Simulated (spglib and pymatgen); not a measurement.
```cif
data_Cu6Sn2
_chemical_formula_sum 'Cu6 Sn2'
_space_group_name_H-M_alt 'P63/mmc'
_space_group_IT_number 194
_space_group_name_Hall '-P 6c 2c'
_cell_length_a 5.50679
_cell_length_b 5.50679
_cell_length_c 4.27269
_cell_angle_alpha 90.000
_cell_angle_beta 90.000
_cell_angle_gamma 120.000
loop_
_atom_site_label
_atom_site_type_symbol
_atom_site_symmetry_multiplicity
_atom_site_Wyckoff_symbol
_atom_site_fract_x
_atom_site_fract_y
_atom_site_fract_z
_atom_site_occupancy
Cu1 Cu 6 h 0.31154 0.15577 0.25000 1
Sn1 Sn 2 c 0.33333 0.66667 0.25000 1
```

Q: How many optical modes are there at Γ, of which symmetry, and which show in IR and Raman spectra?

A: Point group 6/mmm, 8 atoms in the primitive cell, 24 modes. Γ = A1g + A2g + 2B1g + E1g + 3E2g + 2A2u + B1u + B2u + 3E1u + E2u. Acoustic: A2u + E1u. IR active: A2u + 2E1u. Raman active: A1g + E1g + 3E2g. Silent: A2g + 2B1g + B1u + B2u + E2u. (Labels as in phonopy's character tables, standard setting.)

The structure is the DFT-relaxed one (GGA, GGA+U or r2SCAN) of Materials Project entry mp-13138. (spglib and pymatgen; tolerance 0.01 Å.)
